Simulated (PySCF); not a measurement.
Gas-phase reaction: 3 GeH3Cl ⇌ GeHCl3 + 2 GeH3 + H2

Energies from PySCF (xtb for GFN2), thermal terms from the rigid-rotor harmonic-oscillator model, ideal gas at 1 bar. † marks an energy on the PBE0/def2-TZVP geometry and frequencies; other levels use their own. CCSD(T) freezes the core. 6-31G* has spherical d functions here. Open shells (unrestricted): GeH3 (multiplicity 2); the rest are closed-shell singlets. GFN2 has no spin-polarisation term. B3LYP is the form with VWN-RPA correlation. Ge: all electrons, no relativistic terms. GeH3: computed as isolated molecules; such fragments, hydroxides, amides, oligomers or adducts are transient or little studied in the gas. CCSD(T) isn't extrapolated to the basis-set limit.

```
level                ΔH°(298 K), kJ
-------------------  --------------
B3LYP/def2-TZVP†                263
BLYP/def2-TZVP†                 250
CCSD(T)/def2-SVP†               260
CCSD(T)/def2-TZVPP†             273
GFN2-xTB                        343
HF/6-31G*                       233
PBE/def2-SVP             (withheld)
PBE0/def2-SVP†           (withheld)
PBE0/def2-TZVP           (withheld)
ωB97X-V/def2-TZVP†       (withheld)
```

**Question.** What belongs in the gaps?

**Answer.** 
- PBE/def2-SVP, ΔH°(298 K), kJ: 260
- PBE0/def2-SVP†, ΔH°(298 K), kJ: 270
- PBE0/def2-TZVP, ΔH°(298 K), kJ: 266
- ωB97X-V/def2-TZVP†, ΔH°(298 K), kJ: 288
